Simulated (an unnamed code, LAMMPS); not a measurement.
# Water on h-BN, from a frame at 360 K (110 atoms): geometry optimisation, part 3 of 4

How does water on h-BN, from a frame at 360 K (110 atoms) relax, and what do bonds, charges and levels look like afterwards?

unnamed code; Kohn-Sham DFT, PBE+D3(BJ), PAW (set soft_2), plane waves.

The cell: 16 B, 16 N, 26 O and 52 H. The network of contacts between molecules at the start is that of the classical potential that made the cell. The Brillouin zone is sampled at Γ only, in a cell whose shortest periodic width is 9 Å.

So far. Step 4 (Relaxation): The relaxation changed the energy by -45.8 meV/atom, and atoms moved by 0.92 Å r.m.s., 2.9 Å at most.

## Step 6: Single point at the relaxed geometry

The electronic structure is read at the final geometry, in a run of its own.

input.yaml

```yaml
crystal:
  lattice:
    - [10.0, 0.0, 0.0]
    - [0.0, 8.66025, 0.0]
    - [0.0, 0.0, 12.40805]
  atoms:
    - { symbol: B, position: [0.0189, 0.93562, 0.99584] }
    - { symbol: "N", position: [0.14402, 0.01881, 0.99774] }
    - { symbol: B, position: [0.14409, 0.18594, 0.99799] }
    - { symbol: "N", position: [0.01909, 0.26863, 0.99647] }
    - { symbol: B, position: [0.01868, 0.4358, 0.99874] }
    - { symbol: "N", position: [0.14398, 0.51867, 0.9981] }
    - { symbol: B, position: [0.14333, 0.68534, 0.99786] }
    - { symbol: "N", position: [0.01899, 0.76858, 0.99571] }
    - { symbol: B, position: [0.26894, 0.93637, 0.9996] }
    - { symbol: "N", position: [0.39429, 0.01902, 0.00292] }
    - { symbol: B, position: [0.39404, 0.18634, 0.9991] }
    - { symbol: "N", position: [0.26907, 0.26887, 0.99735] }
    - { symbol: B, position: [0.26884, 0.43569, 0.99965] }
    - { symbol: "N", position: [0.39398, 0.51877, 0.00355] }
    - { symbol: B, position: [0.39378, 0.68535, 0.00374] }
    - { symbol: "N", position: [0.26868, 0.76875, 0.00496] }
    - { symbol: B, position: [0.51965, 0.93634, 0.99813] }
    - { symbol: "N", position: [0.64411, 0.01877, 0.99397] }
    - { symbol: B, position: [0.64421, 0.18568, 0.99594] }
    - { symbol: "N", position: [0.51912, 0.26885, 0.99868] }
    - { symbol: B, position: [0.51927, 0.43574, 0.00162] }
    - { symbol: "N", position: [0.64416, 0.5187, 0.00199] }
    - { symbol: B, position: [0.64496, 0.68544, 0.00096] }
    - { symbol: "N", position: [0.51908, 0.76848, 0.9982] }
    - { symbol: B, position: [0.76911, 0.93566, 0.99438] }
    - { symbol: "N", position: [0.89414, 0.01866, 0.99538] }
    - { symbol: B, position: [0.89406, 0.1856, 0.99597] }
    - { symbol: "N", position: [0.76913, 0.26875, 0.99635] }
    - { symbol: B, position: [0.76943, 0.43575, 0.00083] }
    - { symbol: "N", position: [0.89408, 0.51868, 0.00365] }
    - { symbol: B, position: [0.894, 0.68538, 0.99864] }
    - { symbol: "N", position: [0.76917, 0.76866, 0.99842] }
    - { symbol: O, position: [0.05182, 0.41801, 0.27849] }
    - { symbol: H, position: [0.12283, 0.33525, 0.27901] }
    - { symbol: H, position: [0.09648, 0.51221, 0.25193] }
    - { symbol: O, position: [0.04183, 0.82798, 0.70757] }
    - { symbol: H, position: [0.04322, 0.87918, 0.63651] }
    - { symbol: H, position: [0.1304, 0.86034, 0.73581] }
    - { symbol: O, position: [0.73017, 0.25942, 0.67775] }
    - { symbol: H, position: [0.76659, 0.32824, 0.73273] }
    - { symbol: H, position: [0.74513, 0.32183, 0.61161] }
    - { symbol: O, position: [0.1091, 0.25656, 0.71172] }
    - { symbol: H, position: [0.10983, 0.18903, 0.77424] }
    - { symbol: H, position: [0.18909, 0.32439, 0.72042] }
    - { symbol: O, position: [0.30452, 0.55114, 0.50749] }
    - { symbol: H, position: [0.36321, 0.63901, 0.48496] }
    - { symbol: H, position: [0.2098, 0.57798, 0.49202] }
    - { symbol: O, position: [0.24434, 0.20396, 0.28881] }
    - { symbol: H, position: [0.3074, 0.23662, 0.34592] }
    - { symbol: H, position: [0.23137, 0.09511, 0.31013] }
    - { symbol: O, position: [0.76341, 0.45198, 0.28544] }
    - { symbol: H, position: [0.85697, 0.45151, 0.26185] }
    - { symbol: H, position: [0.72177, 0.55201, 0.26483] }
    - { symbol: O, position: [0.2952, 0.93478, 0.75764] }
    - { symbol: H, position: [0.34682, 0.01873, 0.72384] }
    - { symbol: H, position: [0.35711, 0.84577, 0.75605] }
    - { symbol: O, position: [0.77547, 0.47927, 0.51961] }
    - { symbol: H, position: [0.76068, 0.47084, 0.44124] }
    - { symbol: H, position: [0.87152, 0.50551, 0.52467] }
    - { symbol: O, position: [0.91162, 0.81731, 0.33619] }
    - { symbol: H, position: [0.98319, 0.79751, 0.2832] }
    - { symbol: H, position: [0.91244, 0.93023, 0.34967] }
    - { symbol: O, position: [0.65637, 0.73304, 0.28118] }
    - { symbol: H, position: [0.60552, 0.8148, 0.24256] }
    - { symbol: H, position: [0.74526, 0.77759, 0.29898] }
    - { symbol: O, position: [0.92405, 0.5132, 0.73728] }
    - { symbol: H, position: [0.97058, 0.61192, 0.72702] }
    - { symbol: H, position: [0.99234, 0.43353, 0.72645] }
    - { symbol: O, position: [0.78592, 0.94253, 0.72762] }
    - { symbol: H, position: [0.7811, 0.05117, 0.70469] }
    - { symbol: H, position: [0.88182, 0.9151, 0.73267] }
    - { symbol: O, position: [0.07313, 0.04254, 0.54347] }
    - { symbol: H, position: [0.99805, 0.08213, 0.49992] }
    - { symbol: H, position: [0.09448, 0.12419, 0.59662] }
    - { symbol: O, position: [0.03457, 0.5802, 0.46846] }
    - { symbol: H, position: [0.99722, 0.67633, 0.43832] }
    - { symbol: H, position: [0.03873, 0.51074, 0.40454] }
    - { symbol: O, position: [0.88962, 0.1239, 0.38794] }
    [... 26 atom lines left out ...]
    - { symbol: O, position: [0.14901, 0.72073, 0.24412] }
    - { symbol: H, position: [0.18922, 0.78491, 0.30332] }
    - { symbol: H, position: [0.19749, 0.75009, 0.17916] }
    - { symbol: O, position: [0.32293, 0.44249, 0.70787] }
    - { symbol: H, position: [0.37322, 0.52281, 0.74804] }
    - { symbol: H, position: [0.3133, 0.49009, 0.63457] }
kpoints:
  mp_grid: { grid: [1, 1, 1] }
hamiltonian:
  xc: pbe
  dispersion: d3bj
scf:
  occupations: { method: fermi_dirac, width: 0.025 }
output:
  forces: true
  stress: true
  populations: true
  dos:
    method: { smearing: { sigma: 0.1 } }
    de: 0.1
    projected:
      site_lists:
        B: [B]
        H: [H]
        "N": ["N"]
        O: [O]
        solid: [0, 1, 2, 3, 4, 5, 6, 7, 8, 9, 10, 11, 12, 13, 14, 15, 16, 17, 18, 19, 20, 21, 22, 23, 24, 25, 26, 27, 28, 29, 30, 31]
        liquid: [32, 33, 34, 35, 36, 37, 38, 39, 40, 41, 42, 43, 44, 45, 46, 47, 48, 49, 50, 51, 52, 53, 54, 55, 56, 57, 58, 59, 60, 61, 62, 63, 64, 65, 66, 67, 68, 69, 70, 71, 72, 73, 74, 75, 76, 77, 78, 79, 80, 81, 82, 83, 84, 85, 86, 87, 88, 89, 90, 91, 92, 93, 94, 95, 96, 97, 98, 99, 100, 101, 102, 103, 104, 105, 106, 107, 108, 109]
  eigenvalues: true
  write_density: true
  write_potential: true
  volumetric_format: npy
```

Run with:

```sh
$ dft run input.yaml --threads 4 --pin off --max-ram 8192MiB --backend cpu --events-out ev --progress --plain --runs-dir out
```

Numbers of over 12 decimals in the logs are rounded to 6 here.

The program printed:

```text
[...]
Crystal: 110 atoms, lattice volume = 1074.568 Å³
Basis set: ecut = 420 eV, 21025 PW (Γ), exchange–correlation on 144×120×180 points (8 copies of the dense FFT grid, shifted against one another)
Bands: 278, of which v1, the nominal top of the filled ones, is band 168 counted from 1 (167 counted from 0)
Symmetry: 1 space group operations
[...]
k-points: 1
[...]
SCF iter   1: F=—  HF=-24276.912552 eV  |F-HF|=—  |Δ(HF+E_count)|=         —  Δρ=2.94e-3  dr2=2.04e-1  ethr=1.77e-3  ⟨swp⟩=6.0  Hψ=1240  notcnv=0  defer=58
[...]
SCF iter   9: F=-24276.801717 eV  HF=-24276.801717 eV  |F-HF|=5.29e-9  |Δ(HF+E_count)|=   3.40e-8  Δρ=1.85e-6  dr2=3.03e-8  ethr=2.98e-11  ⟨swp⟩=24.0  Hψ=2639  notcnv=0
SCF 1 converged in 9 iterations: F = -24276.801717 eV  dr2 = 3.03e-8
[...]
WARN: The input density's exchange-correlation potential varies sharply where the density is thin. Do not read a vacuum level from v_tot or v_xc, or from such a field of the output density. On a cell that repeats whose density bears no net charge and no dipole along the vacuum's axis use v_es (v_loc + v_h of the components); [...]
SCF converged after 9 iterations
Free energy (F): -24276.801717 eV
[...]
Internal energy: -24276.801717 eV  (E = F + TS)
E sigma→0 (E₀):  -24276.801717 eV
Fermi energy:    1.906796 eV
[...]
--- Forces (eV/Å), atoms counted from 1 ---
  atom   1  B     -0.00410854     0.00208430     0.00014623
  atom   2  N      0.00278903    -0.00400258     0.00100734
  atom   3  B     -0.00155894     0.00050002     0.00052216
  atom   4  N     -0.00098684    -0.00072613    -0.00372198
  atom   5  B      0.00325202    -0.00024991     0.00246773
  atom   6  N     -0.00287524     0.00510306    -0.00434157
  atom   7  B     -0.00460673    -0.00535862     0.00031592
  atom   8  N      0.00042719     0.00019845    -0.00059149
  atom   9  B      0.00150869     0.00172104     0.00027575
  atom  10  N     -0.00159702    -0.00176943     0.01099845
  atom  11  B     -0.00068754     0.00406411     0.00045190
  atom  12  N      0.00008808    -0.00054526    -0.00465547
  atom  13  B      0.00418604    -0.00260621     0.00157993
  atom  14  N     -0.00188806     0.00181738    -0.00548453
[...]
atom 109  H     -0.00029351    -0.00061436    -0.00308811
  atom 110  H     -0.00127808     0.00328194    -0.00583773
  max |Σ_I F_I| component: 3.71e-5 eV/Å
--- Stress (GPa, compression-positive) ---
        0.749517       0.024798       0.047106
        0.024798       0.575494      -0.000934
        0.047106      -0.000935      -0.040696
  P = ⅓ Tr σ = 0.4281 GPa (4.281 kbar)
--- Band table (eV) ---
[...]
--- Löwdin populations: 110 sites ---
  site symbol       q [e]
     0      B      2.5862
     1      N      5.3487
     2      B      2.5946
[...]
109      H      0.6216
  spilling = 0.009879 (of n_electrons = 336.000000)
```

The job ended after 10 s (4 threads of Arm Neoverse V2, shared host; peak memory 1.2 GiB).

The program notes that the exchange-correlation potential is rough where the density is thin.

Numbers from this run:

| Property | Result |
| --- | --- |
| free energy | -24276.8017 eV |
| free energy per atom | -220.6982 eV/atom |
| SCF cycles | 9 |
| pressure | 0.4281 GPa |
| r.m.s. force component | 0.00415 eV/Å |
| longest force | 0.0315 eV/Å |
| Fermi energy | 1.907 eV |
| gap (highest filled to lowest empty level) | 4.274 eV |
| spilling of the projection | 0.009879 |

Löwdin charges by element (they lack the spilled electrons, 0.030 e an atom on average):

```tsv
element	coordination	atoms	mean charge (e)	spread	least	most
B	all	16	0.415	0.0097	0.398	0.431
H	all	52	0.388	0.0073	0.373	0.412
N	all	16	-0.350	0.0038	-0.359	-0.345
O	all	26	-0.688	0.0164	-0.740	-0.668
```

By region:

```tsv
region	atoms	mean length of the force (eV/Å)
solid	32	0.004
liquid	78	0.006
```

Density of states as counts of states in windows of 1 eV (from the Fermi level), total and the larger projections:

```tsv
from (eV)	to (eV)	total	liquid	O p	solid	N p	B p	H s
-10	-9	36.1	31.4	22.1	4.2	2.6	1.0	9.2
-9	-8	31.9	19.6	13.9	12.0	7.9	2.0	5.6
-8	-7	11.4	2.5	1.9	8.8	5.7	2.0	0.3
-7	-6	39.5	18.3	14.4	20.8	13.8	5.9	1.9
-6	-5	29.8	22.0	18.6	7.4	4.7	2.7	1.3
-5	-4	25.5	11.3	10.4	14.0	9.6	4.3	0.3
-4	-3	52.8	44.3	44.0	8.1	6.4	1.7	0.2
-3	-2	14.9	4.8	4.7	10.0	9.0	1.0	0.0
-2	1	0.0	0.0	0.0	0.0	0.0	0.0	0.0
1	2	0.1	0.1	0.0	0.0	0.0	0.0	0.0
2	3	11.7	1.6	0.1	9.4	0.8	8.4	1.1
3	4	9.2	3.3	0.3	4.6	0.8	3.6	2.3
4	5	9.8	5.4	0.6	1.6	0.2	0.8	3.8
```

Between -23 and -10 eV lie 94 more states.

The levels nearest the highest filled one (over half full), pooled over k-points and spins:

```tsv
level less the highest filled one (eV)	occupation
-0.718	2
-0.695	2
-0.638	2
-0.446	2
-0.0145	2
0	2
4.27	0
4.87	0
4.93	0
4.93	0
4.99	0
5.06	0
```

Planar average of the electrostatic potential energy along the normal, with the Fermi level as zero, after a running mean with a triangular window 4 Å wide at its base:

```tsv
height (Å)	potential energy (eV)
0.0	-8.44
0.4	-7.33
0.7	-5.80
1.1	-3.24
1.4	-1.61
1.8	0.37
2.1	1.12
2.5	1.23
2.8	0.87
3.2	0.19
3.4	-0.16
3.9	-0.45
4.3	-0.50
4.5	-0.46
5.0	-0.29
5.2	-0.13
5.7	0.13
5.9	0.30
6.3	0.56
6.6	0.73
7.0	0.83
7.3	0.74
7.7	0.45
8.0	0.22
8.4	-0.09
8.8	-0.21
9.1	-0.06
9.5	0.51
9.8	0.95
10.2	1.17
10.5	0.70
10.9	-0.98
11.2	-2.51
11.6	-5.07
11.9	-6.72
12.3	-8.34
```

Valence density in the cb plane at fractional x = 0.035, with atoms of B and N and O and H within 0.2 Å of it. It is the smooth field of the valence electrons, not physical close to the nuclei.

Values in e/Å³, 13 rows by 16 columns, each cell a mean:
```
0.6 0.1 0.0 0.0 0.0 0.0 0.0 0.1 0.4 0.4 0.3 0.3 0.1 0.0 0.1 0.5
0.9 0.1 0.0 0.0 0.1 0.1 0.0 0.0 0.0 0.2 1.7 3.6 0.6 0.0 0.1 0.8
2.3 0.2 0.0 0.1 0.2 0.1 0.1 0.0 0.0 0.1 1.2 4.5 0.7 0.0 0.2 2.0
1.7 0.2 0.0 0.1 0.2 0.1 0.1 0.3 0.1 0.0 0.2 0.5 0.1 0.0 0.1 1.5
0.3 0.1 0.0 0.1 0.1 0.0 0.5 2.6 0.7 0.0 0.0 0.1 0.1 0.0 0.0 0.3
0.2 0.1 0.0 0.1 0.1 0.1 1.1 5.3 1.6 0.1 0.0 0.2 0.1 0.0 0.0 0.2
0.6 0.1 0.0 0.4 1.8 0.6 0.8 1.0 0.3 0.0 0.0 0.2 0.2 0.0 0.1 0.5
0.6 0.1 0.0 0.8 5.2 1.4 0.1 0.1 0.0 0.0 0.0 0.2 0.1 0.0 0.1 0.5
1.6 0.2 0.0 0.2 1.1 0.3 0.0 0.0 0.0 0.0 0.1 0.3 0.1 0.0 0.1 1.3
2.5 0.2 0.0 0.0 0.1 0.0 0.0 0.0 0.0 0.0 0.2 0.7 0.3 0.0 0.2 2.1
0.8 0.1 0.0 0.0 0.0 0.0 0.0 0.1 0.1 0.1 0.1 0.3 0.1 0.0 0.1 0.7
0.2 0.0 0.0 0.0 0.0 0.0 0.0 0.3 1.6 0.9 0.1 0.0 0.0 0.0 0.0 0.1
0.4 0.1 0.0 0.0 0.0 0.0 0.0 0.3 2.8 1.6 0.1 0.0 0.0 0.0 0.1 0.4
```
Columns run along c (12.4 Å), rows up along b (8.7 Å). Atoms in or near the plane, at fractional coordinates: B at (0.00, 0.94), N at (0.00, 0.27), B at (0.00, 0.44), N at (0.00, 0.77), O at (0.28, 0.42), O at (0.71, 0.83), H at (0.64, 0.88), O at (0.47, 0.58), H at (0.40, 0.51).

Electrostatic potential energy in the cb plane at fractional x = 0.035, with atoms of B and N and O and H within 0.2 Å of it. With pseudopotentials it is smooth inside the atoms' cores, unlike the true potential.

Ten even steps from '0' (-42 eV) to '9' (6 eV), each cell a mean:
```
03899999999999999988999999999999850
02799999999999999999986788999999840
25899999999999999999950333799999862
47999999988999999999974200399999985
04899999988999999999998400499999950
02899999988999999999999855899999940
16999999999999878999999999999999972
78999999999999856899999999999999997
89999999999999831389999999999999999
99999999999999710069999999999999999
88999999999997410179999999999999998
57899999888984034699999999999999986
03799999622697589999999998899999850
02799999400499999999999987899999850
25899999511599999999999998999999873
47999999966899999999999999999999985
04899999999999999999999999999999960
02899999999999999999999988999999940
15999999999999999999999998999999972
78999999999999999999999999999999998
89999999999999999888889999999999999
99999999999999998533689999999999999
88999999999999998510489999999999998
57899999999999999732599999999999986
```
Columns run along c (12.4 Å; values clipped at the 3rd and 97th percentile), rows up along b (8.7 Å). Atoms in or near the plane, at fractional coordinates: B at (0.00, 0.94), N at (0.00, 0.27), B at (0.00, 0.44), N at (0.00, 0.77), O at (0.28, 0.42), O at (0.71, 0.83), H at (0.64, 0.88), O at (0.47, 0.58), H at (0.40, 0.51).

Mean Löwdin charges: B +0.41, H +0.39, N -0.35, O -0.69 e (they miss 0.99 % of the electrons, so they add up to more than the cell's charge).

The surroundings of B23, one of the 16 B atoms, nearest first, numbered as they follow in the input and with coordinates relative to it.

```tsv
atom	x	y	z	distance (Å)	bonds	Löwdin charge (e)
B23	0.00	0.00	0.00	0.00	3	0.40
N32	1.24	0.72	-0.03	1.44	3	-0.35
N22	-0.01	-1.44	0.01	1.44	3	-0.35
N24	-1.26	0.72	-0.03	1.45	3	-0.36
H85	-1.31	0.24	-2.07	2.47	1	0.39
B31	2.49	0.00	-0.03	2.49	3	0.43
B29	1.24	-2.16	0.00	2.50	3	0.42
B25	1.24	2.17	-0.08	2.50	3	0.43
B21	-1.26	-2.16	0.01	2.50	3	0.42
B17	-1.25	2.17	-0.04	2.51	3	0.41
B15	-2.51	0.00	0.03	2.51	3	0.40
N30	2.49	-1.44	0.03	2.88	3	-0.34
N18	-0.01	2.89	-0.09	2.89	3	-0.34
N14	-2.51	-1.44	0.03	2.90	3	-0.35
```

The column of bonds counts only the pairs H-O within 1.21 Å, B-N within 1.88 Å; other neighbours, such as metal atoms beside each other in a compound, aren't counted, and periodic images can show an atom twice.

[end of part 3 of 4]

[Logs are printed without paths, hosts, clocks, repeated set-up lines and the standing remarks that a program may print on its own settings, such as how far it seeks lower states.]

[Hosts, paths, dates, database ids (printed as entryN), source tags and the programs' standing remarks are cut or masked in the printed files.]
